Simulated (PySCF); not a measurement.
SiF3Cl, SMILES F[Si](F)(F)Cl.

The structure is a stationary point at B3LYP-D3(BJ)/def2-SVP.

Method: r2SCAN/def2-TZVP run with PySCF.

Symmetry labels are those of the subgroup Cs that the program uses (full group C3v).

Computed valence orbital energies around the gap with their symmetry:
```tsv
orbital	symmetry	energy (eV)
HOMO−7	A"	-12.02
HOMO−6	A'	-12.02
HOMO−5	A"	-11.49
HOMO−4	A'	-11.49
HOMO−3	A'	-11.10
HOMO−2	A"	-10.98
HOMO−1	A"	-9.37
HOMO	A'	-9.37
LUMO	A'	-0.54
LUMO+1	A'	0.95
LUMO+2	A"	0.95
LUMO+3	A'	2.00
```
